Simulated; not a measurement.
A user runs the unnamed code on a sheet of MgI₂ (3 atoms in the cell) and asks whether the run is sound. The aim is a self-consistent single point with DFT, PBE, plane waves, default PAW files.

Cell that was meant: a = 4.1126 Å, b = 4.1126 Å, c = 17.3351 Å, α = 90.00°, β = 90.00°, γ = 120.00°.

Part of the input:

Input for the unnamed code:
```yaml
  lattice:
    - [4.11262900, 0.00000000, 0.00000000]
    - [-2.05631500, 3.56164100, 0.00000000]
    - [0.00000000, 0.00000000, 7.83510300]
  atoms:
    - { symbol: Mg, position: [0.00000000, 0.00000000, 0.50000000] }
    - { symbol: I, position: [0.33333300, 0.66666700, 0.71283100] }
    - { symbol: I, position: [0.66666700, 0.33333300, 0.28716900] }
basis:
  ecutwfc: 420.0
kpoints:
```

Log, with long lists cut:

```
   [... lines left out ...]
Symmetry: 12 space group operations
Space group: P-3m1 (ITA 164), of the structure as read, at distance tolerance 4.9e-5 Å
k-points: 12 of 81
Initial density: superposition of atomic densities (neutral atoms: chi_scale 0, normalization atom), corrected by the library's trained network
Initial wavefunctions: pseudopotential atomic-orbital guess
Eigensolver: davidson
Functional: x = pbe(κ = 0.804, μ = 0.2195149727645171), c = pbe(β = 0.06672455060314922)
SCF iter   1: F=—  HF=-16952.794442 eV  |F-HF|=—  |Δ(HF+E_count)|=         —  Δρ=9.45e-4  dr2=1.46e-3  ethr=1.77e-3  ⟨swp⟩=7.7  Hψ=1593  notcnv=0
all-band conjugate gradients solve this SCF's bands
preconditioner: auto → Resta (q_TF=auto, 2.325 Å⁻¹)
SCF iter   2: F=—  HF=-16952.793709 eV  |F-HF|=—  |Δ(HF+E_count)|=   7.33e-4  Δρ=5.96e-4  dr2=8.33e-4  ethr=3.31e-6  ⟨swp⟩=2.3  Hψ=616  notcnv=0
SCF iter   3: F=—  HF=-16952.793747 eV  |F-HF|=—  |Δ(HF+E_count)|=   3.70e-5  Δρ=2.97e-4  dr2=2.98e-4  ethr=1.89e-6  ⟨swp⟩=3.2  Hψ=646  notcnv=0
SCF iter   4: F=—  HF=-16952.793639 eV  |F-HF|=—  |Δ(HF+E_count)|=   1.08e-4  Δρ=9.36e-5  dr2=2.02e-5  ethr=6.78e-7  ⟨swp⟩=3.0  Hψ=575  notcnv=0
SCF iter   5: F=—  HF=-16952.793660 eV  |F-HF|=—  |Δ(HF+E_count)|=   2.07e-5  Δρ=1.54e-5  dr2=3.66e-7  ethr=4.59e-8  ⟨swp⟩=3.0  Hψ=600  notcnv=0
SCF iter   6: F=-16952.793660 eV  HF=-16952.793660 eV  |F-HF|=4.81e-8  |Δ(HF+E_count)|=   6.85e-7  Δρ=3.83e-6  dr2=3.09e-8  ethr=2.27e-10  ⟨swp⟩=8.3  Hψ=1444  notcnv=0
SCF 1 converged in 6 iterations: F = -16952.793660 eV  dr2 = 3.09e-8
Free energy (F): -16952.793660 eV
Internal energy: -16952.793660 eV  (E = F + TS)
E sigma→0 (E₀):  -16952.793660 eV
Fermi energy:    5.539251 eV
--- Forces (eV/Å), atoms counted from 1 ---
  atom   1  Mg     0.00000000     0.00000000     0.00000000
  atom   2  I     -0.00000000     0.00000000     0.18899225
  atom   3  I      0.00000000    -0.00000000    -0.18899225
--- Stress (GPa, compression-positive) ---
        1.717387      -0.000000      -0.000000
       -0.000000       1.717387       0.000000
       -0.000000       0.000000       0.614164
  P = ⅓ Tr σ = 1.3496 GPa (13.496 kbar)
  The stress holds the Pulay correction. Without it, at fixed plane waves, as pw.x and ABINIT print it: P = 1.3375 GPa
```

**Question.** Is this run sound? If not, what is wrong?

**Answer.** The run is not sound. The fault is too little vacuum between periodic images. Layers that are a few Å apart interact, so the cell no longer models an isolated surface or sheet. To fix it, widen the vacuum. The run converged in 6 iterations without an error; against the sound input the free energy goes down by 1.2 meV/atom, the largest force goes from 0.195 to 0.189 eV/Å and the gap on the mesh goes from 3.717 to 3.738 eV.

An input that runs soundly differs in these lines (not the only fix; some lines may just follow from the change or write a value another way):
```diff
-    - [0.00000000, 0.00000000, 7.83510300]
+    - [0.00000000, 0.00000000, 17.33511600]
-    - { symbol: I, position: [0.33333300, 0.66666700, 0.71283100] }
-    - { symbol: I, position: [0.66666700, 0.33333300, 0.28716900] }
+    - { symbol: I, position: [0.33333300, 0.66666700, 0.59619500] }
+    - { symbol: I, position: [0.66666700, 0.33333300, 0.40380500] }
```

With that input, the run converged in 8 iterations: free energy E − TS (on the zero of these files) -16952.7902 eV; top of the valence band (on the code's own zero) -1.81 eV; gap on the k-point mesh 3.72 eV; pressure averaged over the cell with its vacuum 0.60 GPa; largest force (vector length) 0.195 eV/Å (DFT, PBE, plane waves, default PAW files).

On the sound input: the starting cell was generated: these elements placed on a structure prototype, without a prior relaxation; it need not be a known phase or ordering of this composition. Its lattice was rescaled in the plane by a random factor within 2.5 % of one. Spin-orbit coupling is off.
